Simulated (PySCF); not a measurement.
Gas-phase reaction: 2 GaI + 2 F → 2 GaF + I2

Energies from PySCF (xtb for GFN2), thermal terms from the rigid-rotor harmonic-oscillator model, ideal gas at 1 bar. † marks an energy on the PBE0/def2-TZVP geometry and frequencies; other levels use their own. Open shells (unrestricted): F (multiplicity 2); the rest are closed-shell singlets. GFN2 has no spin-polarisation term. Spin-orbit splitting is ignored; it lowers the true energy and changes the entropy of F. I: scalar-relativistic def2 core potential, no spin-orbit coupling. Ga: all electrons, no relativistic terms.

HF/def2-TZVP† gives ΔH°(298 K) = -350 kJ.

Problem. What do M06-2X/def2-TZVP†, LDA/def2-TZVP†, GFN2-xTB give?

Solution. M06-2X/def2-TZVP†: -626 kJ; LDA/def2-TZVP†: -792 kJ; GFN2-xTB: -792 kJ. For scale, ΔH°(298 K) is -350 kJ at this level, -637 kJ at ωB97M-V/def2-TZVP†, and runs from -792 to -350 kJ over the 18 levels computed.
